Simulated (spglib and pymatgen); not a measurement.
```
FeSb3
1.0
   -4.58174     4.58174     4.58174
    4.58174    -4.58174     4.58174
    4.58174     4.58174    -4.58174
Fe Sb
4 12
Direct
  0.50000   0.50000   0.50000
  0.00000   0.00000   0.50000
  0.50000   0.00000   0.00000
  0.00000   0.50000   0.00000
  0.84191   0.50504   0.66313
  0.15809   0.49496   0.33687
  0.84191   0.17878   0.33687
  0.15809   0.82122   0.66313
  0.66313   0.84191   0.50504
  0.33687   0.15809   0.49496
  0.33687   0.84191   0.17878
  0.66313   0.15809   0.82122
  0.50504   0.66313   0.84191
  0.49496   0.33687   0.15809
  0.17878   0.33687   0.84191
  0.82122   0.66313   0.15809
```

**Question.** Compute the reciprocal basis b1, b2, b3 (a_i·b_j = 2π δ_ij).

**Answer.** rows in 1/Å:
```
0.0000  0.6857  0.6857
0.6857  0.0000  0.6857
0.6857  0.6857  0.0000
```

Zone volume 0.6447 Å⁻³.

**Question.** How many irreducible k-points remain of a Γ-centred 5×5×5 mesh, with time reversal?

**Answer.** 11 of 125.

**Question.** Give a standard band path and its points in this reciprocal basis.

**Answer.** Several could match; the one computed here: the path of Hinuma et al. (seekpath, lattice type cI1): Γ–H, H–N, N–Γ, Γ–P, P–H, P–N.

```csv
point,k1,k2,k3
Γ,0.0000,0.0000,0.0000
H,0.5000,-0.5000,0.5000
N,0.0000,0.0000,0.5000
P,0.2500,0.2500,0.2500
```

Structure: Materials Project mp-971669, relaxed with DFT. Analysis: spglib and pymatgen, 0.01 Å.
